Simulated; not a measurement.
# How far to go with the k-point mesh at a smearing width of 0.02 eV: FeAl (P4mm, 2 atoms in the cell)

```
FeAl
1.0
    2.91873     0.00000     0.00000
    0.00000     2.91873     0.00000
    0.00000     0.00000     2.91873
Al Fe
1 1
Direct
  0.50000   0.50000   0.51713
  0.00000   0.00000   0.00000
```

Computed with LDA (PW92), default PAW files made with PBE (plane waves).

Base settings: basis.ecutwfc = 420 eV; kpoints.mp_grid.grid = 11 11 11; hamiltonian.xc = lda; hamiltonian.pseudopotentials = {kind: paw} (the program's default PAW files); scf.occupations.method = fermi_dirac; scf.occupations.width = 0.1 eV.

In this ladder: scf.occupations.width = 0.02 eV.

The count of work is k-points × plane waves × bands × iterations; it is no time. 

The starting cell has typed, rounded lattice constants, without a prior relaxation at this level. Its lattice was rescaled by up to half a per cent. One atom was moved a little off its site on purpose. Spin polarisation is off. In the base run, with a pressure of about -18 GPa the cell is away from its equilibrium volume at this level. The program's pressure includes its estimate of the finite-basis (Pulay) stress.

| kpoints.mp_grid.grid | free energy less the last step's (meV/atom) | pressure (GPa) | count of work / last |
|---|---|---|---|
| 4 4 4 | -47.90 | -19.19 | 0.012 |
| 5 5 5 | 36.10 | -17.48 | 0.014 |
| 6 6 6 | -3.24 | -18.34 | 0.027 |
| 7 7 7 | -4.19 | -18.34 | 0.027 |
| 8 8 8 | 10.03 | -18.09 | 0.051 |
| 10 10 10 | -0.21 | -18.27 | 0.086 |
| 12 12 12 | -2.53 | -18.32 | 0.13 |
| 15 15 15 | -0.68 | -18.29 | 0.20 |
| 22 22 22 | 0.17 | -18.27 | 0.64 |
| 27 27 27 | 0.00 | -18.27 | 1.0 |

Coarsest kpoints.mp_grid.grid that holds the free energy within 1 meV/atom of the last step, with all finer ones: 15 15 15, at 0.20 of the last step's count of work; the step before is off by 2.5 meV/atom.

Coarsest kpoints.mp_grid.grid that holds the pressure within 0.5 GPa of the last step, with all finer ones: 6 6 6, at 0.027 of the last step's count of work; the step before is off by 0.79 GPa.

Keys are those of the program.
